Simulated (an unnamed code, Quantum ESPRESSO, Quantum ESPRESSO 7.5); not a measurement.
## Ti2NOF MXene, 1 layer in an electric field

Aim: how Ti2NOF MXene, 1 layer screens a field along its normal, and what the field does to its bands.

Program: Quantum ESPRESSO 7.5. Level of theory: plane-wave DFT, PBEsol, GBRV ultrasoft pseudopotentials (geometry and cross-check by the unnamed code with PAW datasets; geometry under PBE). Results are calculated unless marked as measured.

## Step 1: Starting point

The cell holds 5 atoms: 1 F, 2 Ti, 1 N and 1 O. Its edges and angles: a = 3.029 Å, b = 3.029 Å, c = 21.544 Å, α = 90.0°, β = 90.0°, γ = 120.0°. It derives from Ti2NOF. Vacuum lies along c.

As a file:

```
CELL_PARAMETERS angstrom
3.02874 0.00000 0.00000
-1.51437 2.62297 0.00000
0.00000 0.00000 21.54411
ATOMIC_POSITIONS crystal
F 0.33333 0.66667 0.39454
Ti 0.66667 0.33333 0.44054
N 0.00000 0.00000 0.49601
Ti 0.33333 0.66667 0.55148
O 0.66667 0.33333 0.60546
```

This run has no spin polarisation, although Ti can carry a moment. A spin-polarised state was not tried and may lie lower.

## Step 2: Geometry from the unnamed code

The geometry comes first, from a plane-wave PAW code, so that the later runs on this slab share one structure.

File input.yaml:

```yaml
crystal:
  lattice:
    - [3.02874, 0.0, 0.0]
    - [-1.51437, 2.6229657815, 0.0]
    - [0.0, 0.0, 21.5441138025]
  atoms:
    - { symbol: F, position: [0.3333333333, 0.6666666667, 0.3945393196] }
    - { symbol: Ti, position: [0.6666666667, 0.3333333333, 0.4405441371] }
    - { symbol: "N", position: [0.0, 0.0, 0.4960145139] }
    - { symbol: Ti, position: [0.3333333333, 0.6666666667, 0.5514848908] }
    - { symbol: O, position: [0.6666666667, 0.3333333333, 0.6054606804] }
kpoints:
  mp_grid: { grid: [12, 12, 1] }
hamiltonian:
  xc: pbe
scf:
  occupations: { method: fermi_dirac, width: 0.05 }
  convergence: { dr2_threshold: 1.0e-08 }
efield:
  axis: 3
  dipole_correction: true
  ramp_position: 0.97
  ramp_width: 0.04
relax:
  f_tol: 0.01
  cell: { fix: [c, alpha, beta] }
output:
  write_potential: true
  write_density: true
  volumetric_format: npy
```

Run with:

```
> dft run input.yaml --threads 4 --pin off --max-ram 8192MiB --backend cpu --events-out ev --progress --plain --runs-dir out
```

Numbers of over 12 decimals in the logs are rounded to 6 here.

What it wrote:

```text
Warning: relax.cell: scf.convergence.dr2_threshold = 1e-8 eV is looser than the 5e-10 eV advised for a relaxation that steers and ends on the stress (1e-10 eV for each atom of the cell: 5). What an SCF threshold leaves in a stress goes as its square root, and in the free energy as the threshold itself, and one threshold admits the most on a small cell: [figures from the program's tests cut] Set scf.convergence.dr2_threshold to 5e-10 eV or tighter. The threshold is an SCF's pass mark: one that does not reach it within its budget of iterations ends unconverged, or closes short of it on a stop that the run arms, and scf.convergence.dr2_threshold's page says what that costs each kind of run
Engine: dft, aarch64-unknown-linux-gnu
Pseudopotentials: kind: paw
Pseudopotential: F, paw, valence charge 7, recommended cutoff 420 eV (normal), F.paw
Pseudopotential: Ti, paw, valence charge 12, recommended cutoff 420 eV (normal), Ti.paw
Pseudopotential: N, paw, valence charge 5, recommended cutoff 420 eV (normal), N.paw
Pseudopotential: O, paw, valence charge 6, recommended cutoff 420 eV (normal), O.paw
Functional definition: PBE
  parameter kappa = 0.804
  parameter beta = 0.066725
  exchange = pbe_x(kappa = kappa, mu = beta*pi^2/3)
  correlation = pbe_c(beta = beta)
Crystal: 5 atoms, lattice volume = 171.153 Å³
Basis set: ecut = 420 eV, 3313 PW (Γ), exchange–correlation on 48×48×300 points (8 copies of the dense FFT grid, shifted against one another)
Bands: 26, of which v1, the nominal top of the filled ones, is band 21 counted from 1 (20 counted from 0)
Symmetry: 6 space group operations
Space group: P3m1 (ITA 156), of the structure as read, at distance tolerance 5.6e-5 Å
k-points: 19 of 144 (time reversal used)
Non-local potential: F, projectors of the file, l = 0: 2, l = 1: 2, l = 2: 1
Non-local potential: Ti, projectors of the file, l = 0: 3, l = 1: 2, l = 2: 3, l = 3: 1
Non-local potential: N, projectors of the file, l = 0: 2, l = 1: 2, l = 2: 1
Non-local potential: O, projectors of the file, l = 0: 2, l = 1: 2, l = 2: 1
PAW form: soft (Blöchl's): semilocal exchange-correlation on the pseudo side does not see the compensation charge
PAW one-centre angular grid: F, 110 points (default); XC on 64 Gauss nodes
PAW one-centre angular grid: Ti, 590 points (default); XC on 64 Gauss nodes
PAW one-centre angular grid: N, 110 points (default); XC on 64 Gauss nodes
PAW one-centre angular grid: O, 110 points (default); XC on 64 Gauss nodes
Initial density: superposition of atomic densities (neutral atoms: chi_scale 0, normalization atom), corrected by the library's trained network
Initial wavefunctions: pseudopotential atomic-orbital guess
Functional: x = pbe(κ = 0.804, μ = 0.219515), c = pbe(β = 0.066725)
SCF iter   1: F=—  HF=-6765.168054 eV  |F-HF|=—  |Δ(HF+E_count)|=         —  Δρ=4.71e-3  dr2=1.07e-1  ethr=1.77e-3  p=-0.224 e·Å  D=-2.36e-1 V/Å  ΔV_dip=5.09 eV  dr2_dipole=9.36e-3  V_vac-E_F(+/−)=7.60/2.50 eV  ⟨swp⟩=6.6  Hψ=2438  notcnv=0
efield: sawtooth ramp at fractional position 0.9700 (set: `efield.ramp_position`, or a place that a band, a saddle search or an elastic batch's reference lends), width 0.0400; the density the first Hamiltonian is built on has a dipole p = -0.224 e·Å; the dipole correction subtracts the counter field D = -2.36e-1 V/Å, which shifts the + side's vacuum level by +5.09 eV against the − side's; the planar-averaged density in the ramp window peaks in size at 2.2e-5 e/Å³
preconditioner: auto → LDOS  [metal: Δε(μ)=0.051 eV  Ē_g=8.557 eV  σ=0.050 eV  W_gap=0.24  n_scr=14 (ndim 8)  ℏωp=13.9 eV  f_vac=0.677  D(μ)=2.57/eV (n_scr^D=10)  β→1.0]
SCF iter   2: F=—  HF=-6765.165522 eV  |F-HF|=—  |Δ(HF+E_count)|=   2.53e-3  Δρ=2.73e-3  dr2=1.54e-2  ethr=2.54e-4  p=-0.229 e·Å  D=-2.42e-1 V/Å  ΔV_dip=5.22 eV  dr2_dipole=1.98e-4  V_vac-E_F(+/−)=7.57/2.35 eV  ⟨swp⟩=3.2  Hψ=951  notcnv=0
SCF iter   3: F=—  HF=-6765.163517 eV  |F-HF|=—  |Δ(HF+E_count)|=   2.00e-3  Δρ=1.12e-3  dr2=3.70e-3  ethr=3.67e-5  p=-0.226 e·Å  D=-2.39e-1 V/Å  ΔV_dip=5.16 eV  dr2_dipole=9.38e-5  V_vac-E_F(+/−)=7.50/2.35 eV  ⟨swp⟩=2.3  Hψ=883  notcnv=0
SCF iter   4: F=—  HF=-6765.163211 eV  |F-HF|=—  |Δ(HF+E_count)|=   3.07e-4  Δρ=2.92e-4  dr2=3.03e-4  ethr=8.80e-6  p=-0.226 e·Å  D=-2.39e-1 V/Å  ΔV_dip=5.15 eV  dr2_dipole=3.00e-5  V_vac-E_F(+/−)=7.50/2.35 eV  ⟨swp⟩=2.4  Hψ=662  notcnv=0
SCF iter   5: F=—  HF=-6765.163203 eV  |F-HF|=—  |Δ(HF+E_count)|=   7.90e-6  Δρ=5.45e-5  dr2=4.38e-6  ethr=7.21e-7  p=-0.226 e·Å  D=-2.39e-1 V/Å  ΔV_dip=5.15 eV  dr2_dipole=2.07e-7  V_vac-E_F(+/−)=7.50/2.35 eV  ⟨swp⟩=2.0  Hψ=688  notcnv=0
SCF iter   6: F=—  HF=-6765.163220 eV  |F-HF|=—  |Δ(HF+E_count)|=   1.67e-5  Δρ=1.65e-5  dr2=2.61e-7  ethr=1.04e-8  p=-0.226 e·Å  D=-2.39e-1 V/Å  ΔV_dip=5.15 eV  dr2_dipole=6.21e-10  V_vac-E_F(+/−)=7.50/2.35 eV  ⟨swp⟩=3.2  Hψ=1004  notcnv=0
SCF iter   7: F=—  HF=-6765.163221 eV  |F-HF|=—  |Δ(HF+E_count)|=   1.31e-6  Δρ=5.49e-6  dr2=8.95e-8  ethr=6.22e-10  p=-0.226 e·Å  D=-2.39e-1 V/Å  ΔV_dip=5.15 eV  dr2_dipole=1.02e-8  V_vac-E_F(+/−)=7.50/2.35 eV  ⟨swp⟩=3.3  Hψ=1070  notcnv=0
SCF iter   8: F=-6765.163221 eV  HF=-6765.163221 eV  |F-HF|=3.85e-8  |Δ(HF+E_count)|=   2.43e-7  Δρ=1.89e-6  dr2=9.32e-9  ethr=2.38e-11  p=-0.226 e·Å  D=-2.39e-1 V/Å  ΔV_dip=5.15 eV  dr2_dipole=7.63e-10  V_vac-E_F(+/−)=7.50/2.35 eV  ⟨swp⟩=9.3  Hψ=3774  notcnv=0
SCF 1 converged in 8 iterations: F = -6765.163221 eV  dr2 = 9.32e-9
  greatest PAW one-centre occupation: 0.999 electrons in one spin orbital (limit 2), on the Ti atom at site 3 (counted from 0), in its partial waves of l = 0
relax step   1: F+E_penalty+E_count = -6765.16322116 eV  Δ(F+E_penalty+E_count) = +0.000e0 eV  max|allowed force component| = 3.660e0 eV/Å  Δτ_max = 0.0000 Å  P = -0.499 GPa  Ω = 171.153 Å³  fix = [c, alpha, beta]  reactions: c -0.965 GPa  (8 SCF iters, accepted)
Crystal: 5 atoms, lattice volume = 170.496 Å³
Basis set: ecut = 420 eV, 3301 PW (Γ), exchange–correlation on 48×48×300 points (8 copies of the dense FFT grid, shifted against one another)
Initial density: handed on by an earlier stage of this run
Initial wavefunctions: those handed on with the density
iter 1 solved again at ethr=6.75e-4 eV; its pass at ethr=3.10e-3 eV (dr2=2.83e-1 eV) is discarded
SCF iter   1: F=—  HF=-6766.014636 eV  |F-HF|=—  |Δ(HF+E_count)|=         —  Δρ=1.10e-2  dr2=2.92e-1  ethr=6.75e-4  p=-0.225 e·Å  D=-2.39e-1 V/Å  ΔV_dip=5.15 eV  dr2_dipole=6.24e-2  V_vac-E_F(+/−)=7.50/2.35 eV  ⟨swp⟩=1.9  Hψ=3449  notcnv=0
[...]
relax step   4: F+E_penalty+E_count = -6765.99320954 eV  Δ(F+E_penalty+E_count) = -9.402e-3 eV  max|allowed force component| = 8.710e-2 eV/Å  Δτ_max = 0.0327 Å  P = +0.103 GPa  Ω = 168.094 Å³  energy of the carried Pulay correction = +3.702e-3 eV  fix = [c, alpha, beta]  reactions: c +0.140 GPa  (8 SCF iters, accepted)
[...]
relax step   5: F+E_penalty+E_count = -6765.99330906 eV  Δ(F+E_penalty+E_count) = -9.953e-5 eV  max|allowed force component| = 2.334e-2 eV/Å  Δτ_max = 0.0041 Å  P = -0.039 GPa  Ω = 168.290 Å³  energy of the carried Pulay correction = +3.463e-3 eV  fix = [c, alpha, beta]  reactions: c -0.030 GPa  (6 SCF iters, accepted)
[...]
relax step   6: F+E_penalty+E_count = -6765.99340053 eV  Δ(F+E_penalty+E_count) = -9.146e-5 eV  max|allowed force component| = 3.769e-2 eV/Å  Δτ_max = 0.0023 Å  P = +0.041 GPa  Ω = 168.208 Å³  energy of the carried Pulay correction = +3.563e-3 eV  fix = [c, alpha, beta]  (6 SCF iters, rejected (line search))
[...]
relax step   7: F+E_penalty+E_count = -6765.99340155 eV  Δ(F+E_penalty+E_count) = -9.249e-5 eV  max|allowed force component| = 7.114e-4 eV/Å  Δτ_max = 0.0009 Å  P = +0.005 GPa  Ω = 168.240 Å³  energy of the carried Pulay correction = +3.524e-3 eV  fix = [c, alpha, beta]  reactions: c +0.014 GPa  (5 SCF iters, accepted)
Initial wavefunctions: pseudopotential atomic-orbital guess (no wavefunctions were taken with the density)
iter 1 solved again at ethr=3.80e-7 eV; its pass at ethr=3.10e-3 eV (dr2=1.59e-4 eV) is discarded
SCF iter   1: F=—  HF=-6765.990109 eV  |F-HF|=—  |Δ(HF+E_count)|=         —  Δρ=8.88e-5  dr2=2.03e-6  ethr=3.80e-7  p=-0.064 e·Å  D=-6.89e-2 V/Å  ΔV_dip=1.49 eV  dr2_dipole=4.36e-9  V_vac-E_F(+/−)=6.00/4.51 eV  ⟨swp⟩=4.1  Hψ=4060  notcnv=0
efield: sawtooth ramp at fractional position 0.9700 (set: `efield.ramp_position`, or a place that a band, a saddle search or an elastic batch's reference lends), width 0.0400; the density the first Hamiltonian is built on has a dipole p = -0.064 e·Å; the dipole correction subtracts the counter field D = -6.89e-2 V/Å, which shifts the + side's vacuum level by +1.49 eV against the − side's; the planar-averaged density in the ramp window peaks in size at 4.1e-6 e/Å³
preconditioner: auto → LDOS  [metal: Δε(μ)=0.047 eV  Ē_g=8.575 eV  σ=0.050 eV  W_gap=0.22  n_scr=14 (ndim 8)  ℏωp=14.0 eV  f_vac=0.674  D(μ)=2.57/eV (n_scr^D=10)  β→1.0]
SCF iter   2: F=—  HF=-6765.990129 eV  |F-HF|=—  |Δ(HF+E_count)|=   2.03e-5  Δρ=4.80e-5  dr2=2.43e-6  ethr=4.84e-9  p=-0.064 e·Å  D=-6.89e-2 V/Å  ΔV_dip=1.48 eV  dr2_dipole=3.13e-8  V_vac-E_F(+/−)=6.00/4.51 eV  ⟨swp⟩=3.2  Hψ=1034  notcnv=0
SCF iter   3: F=—  HF=-6765.990128 eV  |F-HF|=—  |Δ(HF+E_count)|=   5.27e-7  Δρ=7.88e-6  dr2=6.14e-8  ethr=4.84e-9  p=-0.064 e·Å  D=-6.89e-2 V/Å  ΔV_dip=1.49 eV  dr2_dipole=2.76e-9  V_vac-E_F(+/−)=5.99/4.51 eV  ⟨swp⟩=2.0  Hψ=742  notcnv=0
SCF iter   4: F=-6765.990128 eV  HF=-6765.990128 eV  |F-HF|=2.76e-8  |Δ(HF+E_count)|=   5.56e-8  Δρ=1.63e-6  dr2=3.51e-9  ethr=2.38e-11  p=-0.064 e·Å  D=-6.89e-2 V/Å  ΔV_dip=1.48 eV  dr2_dipole=9.36e-11  V_vac-E_F(+/−)=6.00/4.51 eV  ⟨swp⟩=11.1  Hψ=4382  notcnv=0
SCF 8 converged in 4 iterations: F = -6765.990128 eV  dr2 = 3.51e-9
relax step   8: F+E_penalty+E_count = -6765.99012845 eV  Δ(F+E_penalty+E_count) = +3.273e-3 eV  max|allowed force component| = 6.515e-4 eV/Å  Δτ_max = 0.0000 Å  P = -0.027 GPa  Ω = 168.240 Å³  fix = [c, alpha, beta]  reactions: c -0.002 GPa  stress off target by 4.02e-2 GPa on what of the cell is left free  SCF on the basis re-selected at this cell (its energy is not comparable with the rows above)  (4 SCF iters)
basis re-selected at this cell: Δ(F+E_penalty+E_count) = +3.273e-3 eV, ΔP = -0.032 GPa vs the last step (what re-selecting the basis moved, of the pressure what is left beyond the Pulay correction that the steps carried, after the strain that the cell walked since its last selection, with what the two solves' SCF thresholds leave and, on support functions, any second-order correction that the steps lacked; it is no m [...]
WARN: The output density's exchange-correlation potential varies sharply where the density is thin. Do not read a vacuum level from v_tot or v_xc, or from such a field of the output density. On a cell that repeats whose density bears no net charge and no dipole along the vacuum's axis use v_es (v_loc + v_h of the components); under efield.dipole_correction with no amplitude use v_es + v_field, which holds any externa [...]
SCF converged after 4 iterations
Free energy (F): -6765.990128 eV
Harris-Foulkes:  -6765.990128 eV  (|F-HF|=2.76e-8)
Internal energy: -6765.969953 eV  (E = F + TS)
E sigma→0 (E₀):  -6765.980041 eV
Entropy (-TS):   -0.020176 eV (-4.035 meV/atom)
Fermi energy:    0.387207 eV
Dipole field:    D = -0.068912 V/Å  (p = -0.064071 e·Å, saw-weighted, corrected)
Work function:   Φ+ = 5.9949 eV   Φ− = 4.5102 eV
Levels:          The Fermi level and band energies are counted from a zero that moves with the ramp; work functions are not
--- Per-component energies (eV) ---
  E_band       = -849.350980
  E_kinetic    = 1060.909024
  E_local      = -42457.419128  (includes V_loc(G=0)·N_el)
  E_nonlocal   = 179.175276
  E_hartree    = 20673.835826
  E_xc         = -411.329437
  E_vxc        = -520.454834  (∫ρ·V_xc dr)
  E_paw        = -2579.192421  (= ΣΔE_a)
  E_vpaw       = -459.620855  (= ΣTr[D̂ρ^β])
  E_aug_tail   = 0.004824  (compensation charges beyond the density's cutoff)
  E_efield     = 0.002208  (sawtooth field / dipole correction)
  E_vefield    = 0.379633  (∫n·V_field dr)
  E_ewald      = 16768.043877
  E_smearing   = -0.020176  (= −TS)
  E_closure    = -0.000000  (closes the sum)
  Σ components = -6765.990128   (vs F -6765.990128, Δ=0.00e0)
--- Forces (eV/Å), atoms counted from 1 ---
  atom   1  F      0.00000000    -0.00000000    -0.00017218
  atom   2  Ti    -0.00000000     0.00000000     0.00041345
  atom   3  N      0.00000000    -0.00000000     0.00004968
  atom   4  Ti    -0.00000000     0.00000000     0.00036320
  atom   5  O      0.00000000     0.00000000    -0.00065085
  max |Σ_I F_I| component: 3.30e-6 eV/Å
--- Stress (GPa, compression-positive) ---
       -0.040245       0.000000       0.000000
        0.000000      -0.040245       0.000000
        0.000000       0.000000      -0.001540
  P = ⅓ Tr σ = -0.0273 GPa (-0.273 kbar)
--- Band table (eV; the first three rows and the last of 19) ---
  k-point 0: bands = [... 17 lower, -3.2621, -2.9349, -2.9349, 0.3324, 0.3324, 0.8268, 1.5330, 1.5330, ... 1 higher]
  k-point 1: bands = [... 17 lower, -3.4538, -3.0314, -2.9291, 0.2345, 0.4308, 0.8415, 1.5315, 1.6072, ... 1 higher]
  k-point 2: bands = [... 17 lower, -3.9874, -3.2467, -2.8842, -0.0117, 0.6965, 0.8778, 1.6010, 1.7844, ... 1 higher]
  k-point 18: bands = [... 17 lower, -4.7868, -3.6736, -3.2697, 0.7591, 0.9777, 1.3109, 1.8914, 2.1495, ... 1 higher]
--- Relaxed structure (7 steps of the walk, 6 accepted, 1 SCFs on fresh bases) ---
  F+E_penalty+E_count = -6765.99012845 eV   max|allowed force component| = 6.515e-4 eV/Å   (the final SCF, on the basis selected at the relaxed cell)
  cell:  # Å, volume = 168.2400 Å³
    - [3.002860, -9.577680192894158e-19, 0]
    - [-1.501430, 2.600553, 0]
    - [0, 0, 21.5441138025]
  atoms:
    - { symbol: F, position: [0.333333, 0.666667, 0.386787] }
    - { symbol: Ti, position: [0.666667, 0.333333, 0.445737] }
    - { symbol: N, position: [5.068775611838597e-19, 0, 0.497940] }
    - { symbol: Ti, position: [0.333333, 0.666667, 0.556867] }
    - { symbol: O, position: [0.666667, 0.333333, 0.600713] }
```

Wall time 17 s (4 threads of Arm Neoverse V2, shared host); peak memory 0.49 GiB.

Step by step:

```csv
step,energy less that of the first step (eV),largest force component (eV/Å),pressure (GPa),volume (Å³)
1,0.0000,3.6604,-0.50,171.15
2,-0.7360,1.3788,0.12,170.50
3,-0.8206,0.3257,0.40,165.79
4,-0.8300,0.0871,0.10,168.09
5,-0.8301,0.0233,-0.04,168.29
6,-0.8302,0.0377,0.04,168.21
7,-0.8302,0.0007,0.01,168.24
8*,-0.8269,0.0007,-0.03,168.24
```

Relaxation steps marked * repeat the geometry before them on a plane-wave basis chosen anew for their cell, so energy and pressure can jump there. Relaxation step 6 was tried and not accepted.

Forces are held to the 6 operations that the run works with; a distortion that breaks them can't arise in this run.

```csv
cell as run,before,after,change
a (Å),3.029,3.003,-0.9 %
b (Å),3.029,3.003,-0.9 %
```

The atoms that moved most (Å, along periodic axes as changes of fractional coordinates times the final cell, across vacuum about the mean position):

```csv
atom,dx,dy,dz,length
F1,0.000,0.000,-0.167,0.167
Ti4,0.000,0.000,0.116,0.116
Ti2,0.000,0.000,0.112,0.112
O5,0.000,0.000,-0.102,0.102
N3,0.000,0.000,0.041,0.041
```

Final coordinates:

```xyz
5
Lattice="3.0029 0.0000 0.0000 -1.5014 2.6006 0.0000 0.0000 0.0000 21.5441" Properties=species:S:1:pos:R:3
F     0.0000    1.7337    8.3330
Ti    1.5014    0.8669    9.6030
N     0.0000    0.0000   10.7277
Ti    0.0000    1.7337   11.9972
O     1.5014    0.8669   12.9418
```

Numbers from this step:

- free energy: -6765.9901 eV
- energy at zero smearing: -6765.9800 eV
- smearing term TS: 0.02018 eV
- Fermi energy: 0.3872 eV
- symmetry operations: 6
- work function of the upper face: 5.995 eV
- work function of the lower face: 4.510 eV
- dipole along the normal: -0.06407 e·Å

(Part 1 of 6 ends here.)

[Logs are printed without paths, hosts, clocks, repeated set-up lines and the standing remarks that a program may print on its own settings, such as how far it seeks lower states.]

[Hosts, paths, dates, database ids (printed as entryN), source tags and the programs' standing remarks are cut or masked in the printed files.]

[Maps of the electrostatic potential energy from the unnamed code leave out the sawtooth potential of an applied field or a dipole correction, so their vacuum need not be flat; planar profiles and work functions include it.]
